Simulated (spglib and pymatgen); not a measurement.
Space group R3c, hexagonal axes (No. 161); a = b = 19.583 Å, c = 8.135 Å, α = β = 90.00°, γ = 120.00°

```csv
atom,site,symmetry,x,y,z
La,18b,1,0.2310,0.0031,0.2971
La,6a,3.,0.0000,0.0000,0.0016
Ge,18b,1,0.1871,0.2001,0.3470
S,18b,1,0.0637,0.1242,0.2511
S,18b,1,0.2701,0.2724,0.1510
S,18b,1,0.2010,0.0857,0.0014
S,18b,1,0.1080,0.2874,0.0048
```

Primitive lattice vectors (Å):
```
  9.7917    5.6532    2.7118
 -9.7917    5.6532    2.7118
  0.0000  -11.3065    2.7118
```

Task: Give the reciprocal lattice vectors (with 2π) and the volume of the Brillouin zone.

Result: rows in 1/Å:
```
 0.3208   0.1852   0.7723
-0.3208   0.1852   0.7723
 0.0000  -0.3705   0.7723
```

Zone volume 0.2754 Å⁻³.

Task: Reduce the Γ-centred 3×3×3 Monkhorst–Pack mesh by symmetry and time reversal: how many points are left?

Result: 6 of 27.

Task: Give a standard band path and its points in this reciprocal basis.

Result: One answer among several that fit: the path of Hinuma et al. (seekpath, lattice type hR2): Γ–L, L–T, T–P_0, P_2–Γ, Γ–F.

| point | k1 | k2 | k3 |
|---|---|---|---|
| Γ | 0.0000 | 0.0000 | 0.0000 |
| L | 0.5000 | 0.0000 | 0.0000 |
| T | 0.5000 | -0.5000 | 0.5000 |
| P_0 | 0.2050 | -0.7950 | 0.2050 |
| P_2 | 0.2050 | 0.2050 | 0.2050 |
| F | 0.5000 | -0.5000 | 0.0000 |

The structure is the DFT-relaxed one (GGA, GGA+U or r2SCAN) of Materials Project entry mp-650031. Worked out with spglib and pymatgen to 0.01 Å.
